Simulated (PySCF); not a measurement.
Gas-phase reaction: 2 vinylsilane → (CH₃)₂SiH₂ + H₃SiCCH

Energies from PySCF (xtb for GFN2), thermal terms from the rigid-rotor harmonic-oscillator model, ideal gas at 1 bar. † marks an energy on the PBE0/def2-TZVP geometry and frequencies; other levels use their own. CCSD(T) freezes the core. 6-31G* has spherical d functions here. All species are closed-shell singlets. B3LYP is the form with VWN-RPA correlation. CCSD(T) isn't extrapolated to the basis-set limit.

```json
[
 {"level": "B3LYP/6-31G*", "ΔH°(298 K), kJ": "?"},
 {"level": "B3LYP/def2-TZVP†", "ΔH°(298 K), kJ": "-29"},
 {"level": "BLYP/def2-TZVP†", "ΔH°(298 K), kJ": "?"},
 {"level": "CCSD(T)/def2-TZVPP†", "ΔH°(298 K), kJ": "-37"},
 {"level": "GFN2-xTB", "ΔH°(298 K), kJ": "?"},
 {"level": "M06-2X/def2-TZVP†", "ΔH°(298 K), kJ": "-41"},
 {"level": "PBE0/def2-TZVP", "ΔH°(298 K), kJ": "?"},
 {"level": "LDA/def2-TZVP†", "ΔH°(298 K), kJ": "-27"}
]
```

Q: Some entries are withheld; supply them.

A: 
- B3LYP/6-31G*, ΔH°(298 K), kJ: -20
- BLYP/def2-TZVP†, ΔH°(298 K), kJ: -28
- GFN2-xTB, ΔH°(298 K), kJ: 3
- PBE0/def2-TZVP, ΔH°(298 K), kJ: -31
